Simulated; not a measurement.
# Ni/C/Ni: conductance against the thickness of the layer, part 7 of 9

How fast does the current through Ni/C/Ni fall with each added layer? Both electrodes are Ni fcc(111); the barrier is C diamond(111) (whole bilayers). In the first transport cell, after relaxation, the nearest pair of electrode and barrier is Ni–C at 1.96 Å, along the normal, at the lower face and Ni–C at 1.96 Å, along the normal, at the upper one. All share a net of side 2.524 Å, which strains the lower electrode by +1.4 % and the barrier by +0.0 %, against typed lattice constants near PBE's. The first steps treat the bulk electrodes alone.

PBE DFT, plane waves, PAW files (the session's first sound run).

So far, conductance g0 of the junction (G₀): step 5 (conductance, atomic planes in the barrier 4, gap between …) 0.344; step 6 (other starting moments, alignment antiparallel) 0.320; step 7 (28 atoms, atomic planes in the barrier 8, gap between the …) 0.0990.

## 8. Antiparallel alignment, 28 atoms, alignment antiparallel

Level of this step: PBE DFT, plane waves, PAW files; ballistic transmission by layer matching between semi-infinite leads.

The antiparallel state for this cell.

input.yaml reads:

```yaml
crystal:
  lattice:
    - [2.524, 0.0, 0.0]
    - [-1.262, 2.1858481192, 0.0]
    - [0.0, 0.0, 60.9255254613]
  atoms:
    - { symbol: Ni, position: [0.0, 0.0, 0.1148943722], spin: 0.7 }
    - { symbol: Ni, position: [0.33333333, 0.66666667, 0.1479884598], spin: 0.7 }
    - { symbol: Ni, position: [0.66666667, 0.33333333, 0.1810825474], spin: 0.7 }
    - { symbol: Ni, position: [0.0, 0.0, 0.214176635], spin: 0.7 }
    - { symbol: Ni, position: [0.33333333, 0.66666667, 0.2472707226], spin: 0.7 }
    - { symbol: Ni, position: [0.66666667, 0.33333333, 0.2803648102], spin: 0.7 }
    - { symbol: Ni, position: [0.0, 0.0, 0.3134588978], spin: 0.7 }
    - { symbol: Ni, position: [0.33333333, 0.66666667, 0.3465529854], spin: 0.7 }
    - { symbol: Ni, position: [0.66666667, 0.33333333, 0.379647073], spin: 0.7 }
    - { symbol: Ni, position: [0.0, 0.0, 0.4130385454], spin: 0.7 }
    - { symbol: C, position: [0.0, 0.0, 0.4452565968] }
    - { symbol: C, position: [0.33333333, 0.66666667, 0.4528287072] }
    - { symbol: C, position: [0.33333333, 0.66666667, 0.4789511406] }
    - { symbol: C, position: [0.66666667, 0.33333333, 0.4871661354] }
    - { symbol: C, position: [0.66666667, 0.33333333, 0.5128343645] }
    - { symbol: C, position: [0.0, 0.0, 0.5210493605] }
    - { symbol: C, position: [0.0, 0.0, 0.5471717633] }
    - { symbol: C, position: [0.33333333, 0.66666667, 0.554743907] }
    - { symbol: Ni, position: [0.33333333, 0.66666667, 0.5869618967], spin: -0.7 }
    - { symbol: Ni, position: [0.66666667, 0.33333333, 0.620352927], spin: -0.7 }
    - { symbol: Ni, position: [0.0, 0.0, 0.6534470146], spin: -0.7 }
    - { symbol: Ni, position: [0.33333333, 0.66666667, 0.6865411022], spin: -0.7 }
    - { symbol: Ni, position: [0.66666667, 0.33333333, 0.7196351898], spin: -0.7 }
    - { symbol: Ni, position: [0.0, 0.0, 0.7527292774], spin: -0.7 }
    - { symbol: Ni, position: [0.33333333, 0.66666667, 0.785823365], spin: -0.7 }
    - { symbol: Ni, position: [0.66666667, 0.33333333, 0.8189174526], spin: -0.7 }
    - { symbol: Ni, position: [0.0, 0.0, 0.8520115402], spin: -0.7 }
    - { symbol: Ni, position: [0.33333333, 0.66666667, 0.8851056278], spin: -0.7 }
magnetization:
  spin_polarized: true
kpoints:
  mp_grid: { grid: [12, 12, 1] }
scf:
  occupations: { method: fermi_dirac, width: 0.1 }
  max_iter: 150
hamiltonian:
  xc: pbe
output:
  transmission:
    kmesh: [36, 36]
    e_range: [-0.26, 0.27]
    de: 0.0375
    leads: [[4, 5], [23, 24]]
```

On the command line:

```bash
> dft run input.yaml --threads 4 --pin off --max-ram 12288MiB --backend cpu --events-out ev --progress --plain --runs-dir out
```

Numbers of over 12 decimals in the logs are rounded to 6 here.

What it wrote:

```text
[...]
Crystal: 28 atoms, lattice volume = 336.131 Å³
Basis set: ecut = 420 eV, 6653 PW (Γ)
Bands: 244, of which v1, the nominal top of the filled ones, is band 196 counted from 1 (195 counted from 0)
Symmetry: 6 space group operations
[...]
k-points: 19 of 144 (time reversal used)
[...]
Starting moments: Σ|m| = 14 μB on 20 of 28 sites
Starting magnetic order: antiferromagnet; an inversion exchanges its spin sublattices: spin-degenerate at every k-point
[...]
SCF iter   1: F=—  HF=-118785.311610 eV  |F-HF|=—  |Δ(HF+E_count)|=         —  Δρ=5.35e-2 (↑5.35e-2 ↓5.35e-2)  dr2=7.58e1  dr2_m=3.60e0  M=0.000 μB ∫|m|=17.461 μB  β_m=0.30  ethr=3.10e-3  ⟨swp⟩=6.1  Hψ=34750  notcnv=0  defer=295
[...]
SCF iter  19: F=-118798.072091 eV  HF=-118798.072091 eV  |F-HF|=4.73e-8  |Δ(HF+E_count)|=   1.44e-9  Δρ=1.60e-6 (↑1.60e-6 ↓1.53e-6)  dr2=5.16e-8  dr2_m=1.71e-9  M=0.000 μB ∫|m|=13.549 μB  ethr=2.14e-11  ⟨swp⟩=10.4  Hψ=39312  notcnv=0
SCF 1 converged in 19 iterations: F = -118798.072091 eV  dr2 = 5.16e-8
[...]
transmission: 1222 of 12192 steps passed
transmission: 2442 of 12192 steps passed
[...]
transmission: 12192 of 12192 steps passed
SCF converged after 19 iterations
Magnetization: 0.0000 μB (196.0000 up, 196.0000 down)
Absolute magnetization: 13.5633 μB (∫|ρ↑−ρ↓|, with the PAW one-centre terms)
[...]
Per-site moments (μB) at R_I (Å): [(0.735737, 1.026196), (0.736131, 1.026196), (0.691112, 1.026196), (0.687285, 1.026196), (0.688281, 1.026196), (0.688971, 1.026196), (0.687153, 1.026196), (0.687424, 1.026196), (0.553050, 1.026196), (0.113204, 0.809697), (-0.00898326, 0.630512), (-3.1727765398671526e-6, 0.630512), (-0.00164248, 0.635575), (0.000155322, 0.635575), (-0.000155318, 0.635575), (0.00164252, 0.635575), (3.1 [...]
Free energy (F): -118798.072091 eV
[...]
Internal energy: -118796.972581 eV  (E = F + TS)
E sigma→0 (E₀):  -118797.522336 eV
Entropy (-TS):   -1.099510 eV (-39.268 meV/atom)
Fermi energy:    12.496531 eV
[...]
--- Band table (eV; the first three rows and the last of 38) ---
  k-point 0 ↑: bands = [... 192 lower, 11.8232, 11.8518, 11.8518, 11.8607, 11.8607, 11.8837, 11.8837, 11.9444, ... 44 higher]
  k-point 1 ↑: bands = [... 192 lower, 11.7859, 11.8037, 11.8457, 11.8680, 11.8702, 11.9104, 11.9126, 11.9405, ... 44 higher]
  k-point 2 ↑: bands = [... 192 lower, 11.7662, 11.7775, 11.8221, 11.8698, 11.8800, 11.9378, 11.9683, 12.0261, ... 44 higher]
  k-point 18 ↓: bands = [... 192 lower, 12.6256, 12.6273, 12.6313, 13.2297, 13.3160, 16.9486, 16.9533, 16.9584, ... 44 higher]
--- Transmission ---
  basis      : 55 plane waves across, 48 finite elements along
  points     : 127, standing for a mesh of 36 x 36
[...]
filled         : 21.9 meV under the level at which it is neutral
    channels       : 6.412037e-1 up, 1.756173e0 down
[...]
slowest decay  : 0.0171 /Å at (0.3889, 0.0833)
[...]
filled         : 21.6 meV under the level at which it is neutral
    channels       : 1.756173e0 up, 6.412037e-1 down
[...]
slowest decay  : 0.0161 /Å at (0.3889, 0.0833)
  junction   : crystal 0 to crystal 1, 15.38 to 44.16 Å
    transmission   : 8.997836e-2 up, 8.999596e-2 down
[...]
resistance     : 7.1214e-3 Ω µm² beyond half of each lead's own
```

It took 7.6 min on 4 threads of Arm Neoverse V2, shared host; peak memory 3.2 GiB.

Numbers from this step:

```
free energy                                   : -118798.0721 eV
transmission at the Fermi level, spin up      : 0.08998
transmission at the Fermi level, spin down    : 0.09000
potential step in the lower lead              : 6.1 meV
junction conductance                          : 1.27e14 S/m²
error estimates by source, in the log's order : 0.1, 1.4, 3.9, 1.4, 2.2 %
resistance-area product beyond the leads      : 0.007121 Ω um²
```

Each spin. Transmission, zone mean against energy, zero at the Fermi level:

```
energy (eV)  transmission, up  transmission, down
     -0.260             0.108               0.108
     -0.223             0.106               0.106
     -0.185             0.103               0.103
     -0.147            0.0997              0.0997
     -0.110            0.0991              0.0991
     -0.072            0.0980              0.0979
     -0.035            0.0938              0.0938
      0.003            0.0900              0.0900
      0.040            0.0863              0.0863
      0.077            0.0833              0.0833
      0.115            0.0821              0.0819
      0.152            0.0815              0.0817
      0.190            0.0803              0.0802
      0.228            0.0739              0.0739
      0.265            0.0713              0.0713
```

Each spin. Open channels, zone mean against energy, zero at the Fermi level:

```
energy (eV)  lower lead, up  upper lead, up  lower lead, down  upper lead, down
     -0.260           0.577            1.48              1.48             0.577
     -0.223           0.600            1.50              1.51             0.600
     -0.185           0.614            1.52              1.52             0.614
     -0.147           0.633            1.53              1.53             0.633
     -0.110           0.632            1.56              1.56             0.632
     -0.072           0.632            1.71              1.70             0.632
     -0.035           0.641            1.74              1.74             0.641
      0.003           0.641            1.76              1.76             0.641
      0.040           0.660            1.81              1.81             0.660
      0.077           0.669            1.87              1.87             0.669
      0.115           0.674            1.99              1.99             0.674
      0.152           0.688            1.95              1.96             0.688
      0.190           0.692            1.67              1.69             0.692
      0.228           0.692            1.38              1.40             0.692
      0.265           0.701            1.27              1.27             0.701
```

Transmission over k1 and k2. At 0.0025 eV from the Fermi level, spin up.

Ten even steps from '_' (0.000) to '@' (0.867), each cell a mean:
```
________________________________________________________________________
________________________________________________________________________
________..__________________________..__________________________________
________________________________________________________________________
________________________________________________________________________
______________________......::....______________________________________
____________________....::--====--::......______________________________
__________________..::----++**####**==--::::..__________________________
__________________..::==++##%%@@@@@@@@##**==--....______________________
____________________..--++##@@@@%%**##@@@@##++--..______________________
________..____________..--**%%@@##::__--%%@@##++::..____________..______
______________________..::--**%%@@%%==--##@@@@##==::..__________________
________________________..::==**##@@@@@@@@@@@@##++--::..________________
__________________________..::--==++**##%%%%##**==--::..________________
______________________________....::::--==++++==::::....________________
____________________________________....::::::::....____________________
____________________________________________......______________________
________________________________________________________________________
________________________________________________________________________
____________________________________..__________________________..______
________________________________________________________________________
________________________________________________________________________
```
Columns: k1 (b1) from -0.5 to 0.472; rows upwards: k2 (b2) from -0.5 to 0.472.

Transmission over k1 and k2. At 0.0025 eV from the Fermi level, spin dn.

Values, 12 rows by 16 columns, each cell a mean:
```
0.002 0.005 0.003 0.001 0.000 0.000 0.001 0.006 0.004 0.000 0.000 0.000 0.000 0.000 0.000 0.000
0.000 0.022 0.054 0.043 0.038 0.035 0.043 0.040 0.058 0.004 0.000 0.000 0.000 0.000 0.000 0.000
0.000 0.012 0.043 0.032 0.043 0.074 0.080 0.049 0.034 0.040 0.015 0.000 0.000 0.000 0.000 0.000
0.000 0.007 0.035 0.049 0.102 0.207 0.339 0.276 0.136 0.073 0.041 0.018 0.000 0.000 0.000 0.000
0.000 0.013 0.042 0.055 0.188 0.442 0.708 0.779 0.623 0.373 0.142 0.045 0.035 0.007 0.000 0.000
0.003 0.023 0.053 0.034 0.098 0.366 0.770 0.538 0.465 0.752 0.371 0.097 0.034 0.037 0.038 0.003
0.002 0.003 0.019 0.039 0.044 0.160 0.499 0.765 0.585 0.808 0.626 0.243 0.061 0.037 0.032 0.004
0.000 0.000 0.000 0.008 0.034 0.055 0.159 0.334 0.556 0.654 0.472 0.253 0.096 0.039 0.029 0.000
0.000 0.000 0.000 0.000 0.001 0.023 0.041 0.057 0.110 0.209 0.198 0.099 0.051 0.036 0.025 0.000
0.000 0.000 0.000 0.000 0.000 0.000 0.019 0.036 0.033 0.042 0.053 0.043 0.032 0.036 0.029 0.000
0.000 0.000 0.000 0.000 0.000 0.000 0.000 0.013 0.056 0.030 0.028 0.023 0.032 0.032 0.047 0.004
0.002 0.000 0.000 0.000 0.000 0.000 0.000 0.003 0.004 0.002 0.000 0.000 0.000 0.000 0.002 0.003
```
Columns: k1 (b1) from -0.5 to 0.472; rows upwards: k2 (b2) from -0.5 to 0.472.

G = 1.3e14 S/m² (1/G = 0.00787 Ω µm²), 0.91 times the parallel value. The largest error estimate is 3.9 %, from the mesh across the current. In the worse lead the potential repeats within 6.1 meV, which the program lets pass.

## 9. Conductance, atomic planes in the barrier 10, gap between the electrodes 12.66 Å

System of this step: Ni/C/Ni. The cell holds 30 atoms: 20 Ni and 10 C. Its edges and angles: a = 2.524 Å, b = 2.524 Å, c = 62.990 Å, α = 90.0°, β = 90.0°, γ = 120.0°. Regions: left electrode, 10 atoms (10 Ni); barrier, 10 atoms (10 C); right electrode, 10 atoms (10 Ni). Vacuum lies along c.

Barrier layers are added or taken out in the middle, and the relaxed faces stay.

input.yaml reads:

```yaml
crystal:
  lattice:
    - [2.524, 0.0, 0.0]
    - [-1.262, 2.1858481192, 0.0]
    - [0.0, 0.0, 62.9898787536]
  atoms:
    - { symbol: Ni, position: [0.0, 0.0, 0.1111289645], spin: 0.7 }
    - { symbol: Ni, position: [0.33333333, 0.66666667, 0.1431384669], spin: 0.7 }
    - { symbol: Ni, position: [0.66666667, 0.33333333, 0.1751479694], spin: 0.7 }
    - { symbol: Ni, position: [0.0, 0.0, 0.2071574718], spin: 0.7 }
    - { symbol: Ni, position: [0.33333333, 0.66666667, 0.2391669742], spin: 0.7 }
    - { symbol: Ni, position: [0.66666667, 0.33333333, 0.2711764766], spin: 0.7 }
    - { symbol: Ni, position: [0.0, 0.0, 0.3031859791], spin: 0.7 }
    - { symbol: Ni, position: [0.33333333, 0.66666667, 0.3351954815], spin: 0.7 }
    - { symbol: Ni, position: [0.66666667, 0.33333333, 0.3672049839], spin: 0.7 }
    - { symbol: Ni, position: [0.0, 0.0, 0.399502125], spin: 0.7 }
    - { symbol: C, position: [0.0, 0.0, 0.4306643014] }
    - { symbol: C, position: [0.33333333, 0.66666667, 0.4379882526] }
    - { symbol: C, position: [0.33333333, 0.66666667, 0.4632545813] }
    - { symbol: C, position: [0.66666667, 0.33333333, 0.471200348] }
    - { symbol: C, position: [0.66666667, 0.33333333, 0.4960273579] }
    - { symbol: C, position: [0.0, 0.0, 0.5039731257] }
    - { symbol: C, position: [0.0, 0.0, 0.5288001355] }
    - { symbol: C, position: [0.33333333, 0.66666667, 0.5367459033] }
    - { symbol: C, position: [0.33333333, 0.66666667, 0.5620122024] }
    - { symbol: C, position: [0.66666667, 0.33333333, 0.5693361859] }
    - { symbol: Ni, position: [0.66666667, 0.33333333, 0.6004983026], spin: 0.7 }
    - { symbol: Ni, position: [0.0, 0.0, 0.6327950161], spin: 0.7 }
    - { symbol: Ni, position: [0.33333333, 0.66666667, 0.6648045185], spin: 0.7 }
    - { symbol: Ni, position: [0.66666667, 0.33333333, 0.6968140209], spin: 0.7 }
    - { symbol: Ni, position: [0.0, 0.0, 0.7288235234], spin: 0.7 }
    - { symbol: Ni, position: [0.33333333, 0.66666667, 0.7608330258], spin: 0.7 }
    - { symbol: Ni, position: [0.66666667, 0.33333333, 0.7928425282], spin: 0.7 }
    - { symbol: Ni, position: [0.0, 0.0, 0.8248520306], spin: 0.7 }
    - { symbol: Ni, position: [0.33333333, 0.66666667, 0.8568615331], spin: 0.7 }
    - { symbol: Ni, position: [0.66666667, 0.33333333, 0.8888710355], spin: 0.7 }
magnetization:
  spin_polarized: true
kpoints:
  mp_grid: { grid: [12, 12, 1] }
scf:
  occupations: { method: fermi_dirac, width: 0.1 }
  max_iter: 150
hamiltonian:
  xc: pbe
output:
  transmission:
    kmesh: [36, 36]
    e_range: [-0.26, 0.27]
    de: 0.0375
    leads: [[4, 5], [25, 26]]
```

What it wrote:

```text
[...]
Crystal: 30 atoms, lattice volume = 347.520 Å³
Basis set: ecut = 420 eV, 6865 PW (Γ)
Bands: 249, of which v1, the nominal top of the filled ones, is band 200 counted from 1 (199 counted from 0)
Symmetry: 12 space group operations
[...]
k-points: 19 of 144
[...]
Starting moments: Σ|m| = 14 μB on 20 of 30 sites
[...]
slowest decay  : 0.0169 /Å at (0.3889, 0.0833)
[...]
filled         : 21.8 meV under the level at which it is neutral
    channels       : 6.412037e-1 up, 1.756173e0 down
[...]
slowest decay  : 0.0160 /Å at (0.3889, 0.0833)
  junction   : crystal 0 to crystal 1, 15.38 to 46.23 Å
    transmission   : 5.739065e-2 up, 6.161165e-2 down
[...]
resistance     : 1.1206e-2 Ω µm² beyond half of each lead's own
[key lines of the parts left out:]
SCF converged after 19 iterations
Magnetization: 11.7536 μB (205.8768 up, 194.1232 down)
Free energy (F): -119299.674714 eV
Fermi energy:    12.532065 eV
```

Wall time 5.3 min (4 threads); peak memory 3.3 GiB; 19 min of CPU time.

Each spin. Table of transmission, zone mean by energy, zero at the Fermi level:

```
energy (eV)  transmission, up  transmission, down
     -0.260            0.0720              0.0776
     -0.223            0.0692              0.0754
     -0.185            0.0667              0.0735
     -0.147            0.0649              0.0706
     -0.110            0.0634              0.0686
     -0.072            0.0621              0.0669
     -0.035            0.0606              0.0642
      0.003            0.0574              0.0616
      0.040            0.0543              0.0586
      0.077            0.0519              0.0556
      0.115            0.0504              0.0526
      0.152            0.0544              0.0501
      0.190            0.0665              0.0452
      0.228            0.0495              0.0416
      0.265            0.0458              0.0393
```

G = 8.4e13 S/m² (1/G = 0.0119 Ω µm²), 0.60 times the step before of this kind. The largest error estimate is 15 %, from the leads' potential steps. In the worse lead the potential repeats within 6.3 meV, which the program lets pass, though it still puts 15 % of error on the junction's conductance through them.

## 10. Antiparallel alignment, atomic planes in the barrier 10, gap between the electrodes 12.66 Å

The antiparallel state for this cell.

Edit input.yaml of step 9 so:

```diff
@@ -26,12 +26,12 @@
     - { symbol: C, position: [0.66666667, 0.33333333, 0.5693361859] }
-    - { symbol: Ni, position: [0.66666667, 0.33333333, 0.6004983026], spin: 0.7 }
-    - { symbol: Ni, position: [0.0, 0.0, 0.6327950161], spin: 0.7 }
-    - { symbol: Ni, position: [0.33333333, 0.66666667, 0.6648045185], spin: 0.7 }
-    - { symbol: Ni, position: [0.66666667, 0.33333333, 0.6968140209], spin: 0.7 }
-    - { symbol: Ni, position: [0.0, 0.0, 0.7288235234], spin: 0.7 }
-    - { symbol: Ni, position: [0.33333333, 0.66666667, 0.7608330258], spin: 0.7 }
-    - { symbol: Ni, position: [0.66666667, 0.33333333, 0.7928425282], spin: 0.7 }
-    - { symbol: Ni, position: [0.0, 0.0, 0.8248520306], spin: 0.7 }
-    - { symbol: Ni, position: [0.33333333, 0.66666667, 0.8568615331], spin: 0.7 }
-    - { symbol: Ni, position: [0.66666667, 0.33333333, 0.8888710355], spin: 0.7 }
+    - { symbol: Ni, position: [0.66666667, 0.33333333, 0.6004983026], spin: -0.7 }
+    - { symbol: Ni, position: [0.0, 0.0, 0.6327950161], spin: -0.7 }
+    - { symbol: Ni, position: [0.33333333, 0.66666667, 0.6648045185], spin: -0.7 }
+    - { symbol: Ni, position: [0.66666667, 0.33333333, 0.6968140209], spin: -0.7 }
+    - { symbol: Ni, position: [0.0, 0.0, 0.7288235234], spin: -0.7 }
+    - { symbol: Ni, position: [0.33333333, 0.66666667, 0.7608330258], spin: -0.7 }
+    - { symbol: Ni, position: [0.66666667, 0.33333333, 0.7928425282], spin: -0.7 }
+    - { symbol: Ni, position: [0.0, 0.0, 0.8248520306], spin: -0.7 }
+    - { symbol: Ni, position: [0.33333333, 0.66666667, 0.8568615331], spin: -0.7 }
+    - { symbol: Ni, position: [0.66666667, 0.33333333, 0.8888710355], spin: -0.7 }
 magnetization:
```

What it wrote:

```text
[...]
Crystal: 30 atoms, lattice volume = 347.520 Å³
Basis set: ecut = 420 eV, 6865 PW (Γ)
Bands: 249, of which v1, the nominal top of the filled ones, is band 200 counted from 1 (199 counted from 0)
Symmetry: 6 space group operations
[...]
k-points: 19 of 144 (time reversal used)
[...]
Starting moments: Σ|m| = 14 μB on 20 of 30 sites
[...]
slowest decay  : 0.0170 /Å at (0.3889, 0.0833)
[...]
filled         : 21.6 meV under the level at which it is neutral
    channels       : 1.756173e0 up, 6.412037e-1 down
[...]
slowest decay  : 0.0161 /Å at (0.3889, 0.0833)
  junction   : crystal 0 to crystal 1, 15.38 to 46.23 Å
    transmission   : 5.425643e-2 up, 5.426972e-2 down
[...]
resistance     : 1.2299e-2 Ω µm² beyond half of each lead's own
[key lines of the parts left out:]
SCF converged after 20 iterations
Magnetization: 0.0000 μB (200.0000 up, 200.0000 down)
Free energy (F): -119299.674765 eV
Fermi energy:    12.532046 eV
```

It took 8.2 min on 4 threads; peak memory 3.4 GiB; 31 min of CPU time.

Each spin. Table of transmission, zone mean by energy, zero at the Fermi level:

```
energy (eV)  transmission, up  transmission, down
     -0.260            0.0766              0.0765
     -0.223            0.0733              0.0733
     -0.185            0.0697              0.0697
     -0.147            0.0660              0.0660
     -0.110            0.0630              0.0630
     -0.072            0.0602              0.0602
     -0.035            0.0571              0.0571
      0.003            0.0543              0.0543
      0.040            0.0515              0.0515
      0.077            0.0489              0.0489
      0.115            0.0461              0.0461
      0.152            0.0444              0.0444
      0.190            0.0421              0.0421
      0.228            0.0404              0.0404
      0.265            0.0394              0.0394
```

G = 7.7e13 S/m² (1/G = 0.0131 Ω µm²), 0.92 times the parallel value, a change inside the error estimates. The largest error estimate is 4.7 %, from the mesh across the current. In the worse lead the potential repeats within 6.3 meV, which the program lets pass.

[end of part 7 of 9]

[Logs are printed without paths, hosts, clocks, repeated set-up lines and the standing remarks that a program may print on its own settings, such as how far it seeks lower states.]

[Hosts, paths, dates, database ids (printed as entryN), source tags and the programs' standing remarks are cut or masked in the printed files.]
